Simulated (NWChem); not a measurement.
```json
[
 {"": "A", "SMILES": "N[Si@H](F)OC", "formula": "CH6FNOSi", "geometry optimised at": "B3LYP/6-31G* (spherical d)"},
 {"": "B", "SMILES": "O=[C](O)[GeH2][Cl]", "formula": "CH3ClGeO2", "geometry optimised at": "PBE0/def2-SVP"},
 {"": "C", "SMILES": "OB(C(=C)F)O", "formula": "C2H4BFO2", "geometry optimised at": "PBE0/def2-SVP"},
 {"": "D", "SMILES": "NB1C=NC=N1", "formula": "C2H4BN3", "geometry optimised at": "B3LYP/6-31G* (spherical d)"}
]
```

Q: Rank by dipole moment, lowest first, as NWChem gives it at CAM-B3LYP/6-31G*. Flexible species stand in one conformer each, which need not be the lowest.

A: C (0.56 D), B (1.07 D), A (2.49 D), D (3.51 D)
